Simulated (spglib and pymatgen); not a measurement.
Space group Cmc2₁ (No. 36); a = 4.118 Å, b = 10.788 Å, c = 4.203 Å, α = 90.00°, β = 90.00°, γ = 90.00°

```
atom  site  symmetry       x       y       z
----  ----  --------  ------  ------  ------
Rb      4a       m..  0.0000  0.3618  0.2611
H       4a       m..  0.0000  0.0322  0.3968
O       4a       m..  0.0000  0.0982  0.2375
```

The cell is strained by -2 % along [110]; perpendicular directions and fractional coordinates are kept.

**Question.** Which space group has the crystal after this change?

**Answer.** Monoclinic, point group 2 (order 2, from 4), Pearson symbol mP6. Sites in one of the equivalent settings:

Space group P2₁ (No. 4); a = 4.107 Å, b = 4.203 Å, c = 5.658 Å, α = γ = 90.00°, β = 110.51°

```tsv
atom	site	symmetry	x	y	z
Rb	2a	1	0.6382	0.2611	0.2764
H	2a	1	0.0322	0.8968	0.0645
O	2a	1	0.0982	0.7375	0.1964
```

Structure: Materials Project mp-626620, relaxed with DFT. (spglib and pymatgen; tolerance 0.01 Å.)
